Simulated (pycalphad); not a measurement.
CALPHAD calculation (pycalphad, COST 507 light-alloy database (1999)), 1 atm. The database dates from 1999; later assessments differ in places, in temperatures and in the compounds included. The system is extrapolated from its subsystems; higher-order compounds may be missing. Kinetics are ignored, which matters at the lower temperatures.

### Question
How does the equilibrium phase assembly of Al-5.267Zn-15.73Cu-4.625Mg (wt.%) change on cooling from 827 °C to 87 °C?

### Answer
| T (°C) | phases above | phases below |
|---|---|---|
| 581.1 | liquid | fcc + liquid |
| 490.7 | fcc + liquid | ALCU_THETA + fcc + liquid |
| 487.3 | ALCU_THETA + fcc + liquid | ALCU_THETA + fcc + liquid + SPHASE |
| 465.1 | ALCU_THETA + fcc + liquid + SPHASE | ALCU_THETA + fcc + SPHASE |
| 430 ± 3 | ALCU_THETA + fcc + SPHASE | ALCU_THETA + fcc + LAVES_C14 + SPHASE |
| 387 ± 1 | ALCU_THETA + fcc + LAVES_C14 + SPHASE | ALCU_THETA + fcc + SPHASE |
| 385 ± 2 | ALCU_THETA + fcc + SPHASE | ALCU_THETA + fcc + LAVES_C14 + SPHASE |
Changes were sought between steps of 20 K, so a narrower field can be missed.

Database names, with the compositions (at.%) that they take in these runs: ALCU_THETA: Al 67 Cu 32; SPHASE: Al 50 Cu 25 Mg 25; LAVES_C14: Zn 20-63 Mg 33 Al 2-28 Cu 1-18.
